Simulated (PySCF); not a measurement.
Gas-phase reaction: InH3 + 2 Cl2 = InHCl2 + 2 HCl

Computed with PySCF (xtb for GFN2) and rigid-rotor harmonic-oscillator thermochemistry at 1 bar. † marks an energy on the PBE0/def2-TZVP geometry and frequencies; other levels use their own. MP2 freezes the core. All species are closed-shell singlets. In: scalar-relativistic def2 core potential, no spin-orbit coupling. InH3, InHCl2: computed as isolated molecules; such fragments, hydroxides, amides, oligomers or adducts are transient or little studied in the gas. MP2 isn't extrapolated to the basis-set limit; its ΔH°(298 K) is -654.4 kJ in def2-SVP and -621.5 kJ in def2-TZVPP. The harmonic model lacks anharmonicity and excited electronic states, which grow with temperature; levels with a mode under 35 cm⁻¹ are left out. Soft modes under 120 cm⁻¹ make the harmonic entropy rough for InHCl2.

ΔH° and ΔS° at 298 K: BLYP/def2-TZVP† -538 kJ, 12 J/K; GFN2-xTB -455 kJ, 15 J/K; M06-2X/def2-TZVP† -595 kJ, 12 J/K; MP2/def2-TZVPP† -621 kJ, 12 J/K.

**Question.** With the heat capacities included, give log10 K (1 bar) at 500, 600, 1600, 1800, 2000 K from BLYP/def2-TZVP†, GFN2-xTB, M06-2X/def2-TZVP†, MP2/def2-TZVPP†.

**Answer.** 
| T (K) | BLYP/def2-TZVP† | GFN2-xTB | M06-2X/def2-TZVP† | MP2/def2-TZVPP† |
|---|---|---|---|---|
| 500 | 56.9 | 48.3 | 62.9 | 65.6 |
| 600 | 47.6 | 40.4 | 52.5 | 54.8 |
| 1600 | 18.3 | 15.7 | 20.2 | 21.0 |
| 1800 | 16.4 | 14.0 | 18.0 | 18.8 |
| 2000 | 14.8 | 12.7 | 16.3 | 17.0 |
